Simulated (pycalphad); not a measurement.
Computed with pycalphad from the COST 507 light-alloy database (1999), at 1 atm. These are 1990s assessments: newer ones move some temperatures and phases. Kinetics are ignored, which matters at the lower temperatures.

Molar enthalpy of Cu-27.75Y (at.%) in equilibrium (SER reference):

```csv
T (°C),H (kJ/mol),phases
1727,45.01,LIQUID
1652,42.42,LIQUID
1577,39.82,LIQUID
1502,37.22,LIQUID
1427,34.63,LIQUID
1352,32.03,LIQUID
1277,29.44,LIQUID
1202,26.86,LIQUID
1127,24.29,LIQUID
1052,21.73,LIQUID
977,19.21,LIQUID
902,15.77,LIQUID + CU7Y2
827,1.97,CU7Y2 + CU2Y_R
752,-0.25,CU7Y2 + CU2Y_R
677,-2.45,CU7Y2 + CU2Y_R
602,-4.62,CU7Y2 + CU2Y_R
527,-6.76,CU7Y2 + CU2Y_R
452,-8.87,CU7Y2 + CU2Y_R
377,-10.95,CU7Y2 + CU2Y_R
302,-13.00,CU7Y2 + CU2Y_R
227,-15.02,CU7Y2 + CU2Y_R
```

Cooling from 977 °C to 827 °C, across the freezing range, releases 17.2 kJ/mol, or 244 J/g. The slope is 34 J/(mol K) in the liquid and 30 J/(mol K) just below the solidus, where it includes any heat of precipitation. Liquidus 908 °C, solidus 875 °C. Changes were sought between steps of 75 K, so a narrower field can be missed.

Database names, with the compositions (at.%) that they take in these runs: CU7Y2: Cu 78 Y 22; CU2Y_R: Cu 67 Y 33.
